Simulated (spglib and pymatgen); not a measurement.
Space group I4/mmm (No. 139); a = b = 4.0145 Å, c = 14.0395 Å, α = β = γ = 90.00°

```tsv
atom	site	symmetry	x	y	z
Rb	2a	4/mmm	0.0000	0.0000	0.0000
As	4e	4mm	0.0000	0.0000	0.3473
Rh	4d	-4m2	0.0000	0.5000	0.2500
```

Q: Which reflections appear in the electron diffraction pattern down [110]?

A: one of each Friedel pair, out to 0.72 1/Å (kinematic intensities, thin crystal, no double diffraction; above 0.5 % of the strongest):

```json
[
 {"hkl": "002", "g (1/Å)": "0.142", "d (Å)": "7.020", "I (%)": "53"},
 {"hkl": "004", "g (1/Å)": "0.285", "d (Å)": "3.510", "I (%)": "43"},
 {"hkl": "1 -1 0", "g (1/Å)": "0.352", "d (Å)": "2.839", "I (%)": "2.1"},
 {"hkl": "1 -1 2", "g (1/Å)": "0.380", "d (Å)": "2.632", "I (%)": "60"},
 {"hkl": "1 -1 -2", "g (1/Å)": "0.380", "d (Å)": "2.632", "I (%)": "60"},
 {"hkl": "1 -1 4", "g (1/Å)": "0.453", "d (Å)": "2.207", "I (%)": "45"},
 {"hkl": "1 -1 -4", "g (1/Å)": "0.453", "d (Å)": "2.207", "I (%)": "45"},
 {"hkl": "1 -1 6", "g (1/Å)": "0.554", "d (Å)": "1.806", "I (%)": "100"},
 {"hkl": "1 -1 -6", "g (1/Å)": "0.554", "d (Å)": "1.806", "I (%)": "100"},
 {"hkl": "008", "g (1/Å)": "0.570", "d (Å)": "1.755", "I (%)": "54"},
 {"hkl": "1 -1 8", "g (1/Å)": "0.670", "d (Å)": "1.493", "I (%)": "3.6"},
 {"hkl": "1 -1 -8", "g (1/Å)": "0.670", "d (Å)": "1.493", "I (%)": "3.6"},
 {"hkl": "2 -2 0", "g (1/Å)": "0.705", "d (Å)": "1.419", "I (%)": "66"},
 {"hkl": "0 0 10", "g (1/Å)": "0.712", "d (Å)": "1.404", "I (%)": "24"},
 {"hkl": "2 -2 2", "g (1/Å)": "0.719", "d (Å)": "1.391", "I (%)": "9.9"},
 {"hkl": "2 -2 -2", "g (1/Å)": "0.719", "d (Å)": "1.391", "I (%)": "9.9"}
]
```

Structure: Materials Project mp-1206926, relaxed with DFT. Worked out with spglib and pymatgen to 0.01 Å.
